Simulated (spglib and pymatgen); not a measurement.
An unreduced description of a crystal follows.

```
LaB4(IrOs)2
1.0
    8.68598    -5.37012    -5.47888
    7.10693    -4.55012     1.99953
   -3.42696    -2.03049    -0.50096
B Ir La Os
8 4 2 4
Direct
  0.40845   0.42745   0.49282
  0.85703   0.86055   0.59190
  0.35468   0.85739   0.36899
  0.03228   0.74985   0.93905
  0.47300   0.18765   0.03497
  0.91396   0.41959   0.70787
  0.97851   0.17979   0.81522
  0.52993   0.74669   0.15094
  0.84594   0.76110   0.98380
  0.80342   0.54122   0.22140
  0.58354   0.06602   0.52632
  0.54102   0.84614   0.76392
  0.19348   0.30362   0.26253
  0.69348   0.30362   0.26253
  0.04820   0.84027   0.54871
  0.30211   0.54971   0.01206
  0.33876   0.76697   0.76597
  0.08485   0.05753   0.30262
```

Problem. What is the symmetry of this crystal? Give space group, standard cell and sites.

Solution. Tetragonal, point group 4, Pearson symbol tP18; the primitive cell holds 18 atoms. Sites, in one of the equivalent choices of origin:

Space group P4₂ (No. 77); a = b = 7.687 Å, c = 4.015 Å, α = β = γ = 90.00°

| atom | site | symmetry | x | y | z |
|---|---|---|---|---|---|
| La | 2c | 2.. | 0.5000 | 0.0000 | 0.2514 |
| B | 4d | 1 | 0.2150 | 0.1612 | 0.8600 |
| B | 4d | 1 | 0.2795 | 0.3365 | 0.1426 |
| Os | 4d | 1 | 0.1086 | 0.1453 | 0.3566 |
| Ir | 4d | 1 | 0.3475 | 0.6099 | 0.1401 |

Coordinates from mp-1223036 of the Materials Project (computed, not measured). By spglib and pymatgen, symprec 0.01 Å.
